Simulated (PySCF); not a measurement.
Gas-phase reaction: 3 SiOCl2 + O3 = 3 SiO2 + 3 Cl2

Computed with PySCF and rigid-rotor harmonic-oscillator thermochemistry at 1 bar. † marks an energy on the PBE0/def2-TZVP geometry and frequencies; other levels use their own. CCSD(T) freezes the core. All species are closed-shell singlets. SiOCl2: computed as isolated molecules; such fragments, hydroxides, amides, oligomers or adducts are transient or little studied in the gas. CCSD(T) isn't extrapolated to the basis-set limit; its ΔH°(298 K) is 459.5 kJ in def2-SVP and 399.0 kJ in def2-TZVPP. The harmonic model lacks anharmonicity and excited electronic states, which grow with temperature; levels with a mode under 35 cm⁻¹ are left out. Strong static correlation: O3. Warning, large T1 diagnostic: O3, SiO2 (CCSD(T)/def2-TZVPP†).

ΔH° and ΔS° at 298 K: BLYP/def2-TZVP† 318 kJ, 220 J/K; CCSD(T)/def2-TZVPP† 399 kJ, 220 J/K; HF/def2-TZVP† 337 kJ, 220 J/K; PBE/def2-SVP 510 kJ, 219 J/K; PBE0/def2-SVP† 530 kJ, 220 J/K.

Q: With the heat capacities included, give log10 K (1 bar) at 500, 1200, 1400, 2000, 2500 K from BLYP/def2-TZVP†, CCSD(T)/def2-TZVPP†, HF/def2-TZVP†, PBE/def2-SVP, PBE0/def2-SVP†.

A: 
```tsv
T (K)	BLYP/def2-TZVP†	CCSD(T)/def2-TZVPP†	HF/def2-TZVP†	PBE/def2-SVP	PBE0/def2-SVP†
500	-21.7	-30.2	-23.7	-41.8	-43.9
1200	-2.4	-6.0	-3.3	-10.8	-11.7
1400	-0.5	-3.5	-1.2	-7.7	-8.4
2000	3.0	0.9	2.5	-2.1	-2.6
2500	4.6	2.9	4.2	0.5	0.1
```
